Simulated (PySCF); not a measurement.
Gas-phase reaction: InH + 3 C₂H₄ ⇌ In(CH₃)₃ + C₃H₄ (allene)

Energies from PySCF, thermal terms from the rigid-rotor harmonic-oscillator model, ideal gas at 1 bar. † marks an energy on the PBE0/def2-TZVP geometry and frequencies; other levels use their own. All species are closed-shell singlets. In: scalar-relativistic def2 core potential, no spin-orbit coupling. Methyl groups turn as free rotors in In(CH₃)₃. InH: computed as isolated molecules; such fragments, hydroxides, amides, oligomers or adducts are transient or little studied in the gas. The harmonic model lacks anharmonicity and excited electronic states, which grow with temperature; levels with a mode under 35 cm⁻¹ are left out. Soft modes under 120 cm⁻¹ make the harmonic entropy rough for In(CH₃)₃.

```json
[
 {"level": "M06-2X/def2-TZVP†", "ΔE electronic, kJ": "-118", "ΔH°(298 K), kJ": "-113", "ΔS°(298 K), J/K": "-251", "ΔG°(800 K), kJ": "82"},
 {"level": "PBE/def2-SVP", "ΔE electronic, kJ": "-103", "ΔH°(298 K), kJ": "-97", "ΔS°(298 K), J/K": "-249", "ΔG°(800 K), kJ": "97"},
 {"level": "PBE/def2-TZVP†", "ΔE electronic, kJ": "-111", "ΔH°(298 K), kJ": "-106", "ΔS°(298 K), J/K": "-251", "ΔG°(800 K), kJ": "89"},
 {"level": "PBE0/def2-SVP†", "ΔE electronic, kJ": "-111", "ΔH°(298 K), kJ": "-106", "ΔS°(298 K), J/K": "-251", "ΔG°(800 K), kJ": "90"},
 {"level": "r2SCAN/def2-TZVP†", "ΔE electronic, kJ": "-129", "ΔH°(298 K), kJ": "-124", "ΔS°(298 K), J/K": "-251", "ΔG°(800 K), kJ": "71"}
]
```
ΔH° is lowest at r2SCAN/def2-TZVP† and highest at PBE/def2-SVP. No reference value is set beside these.
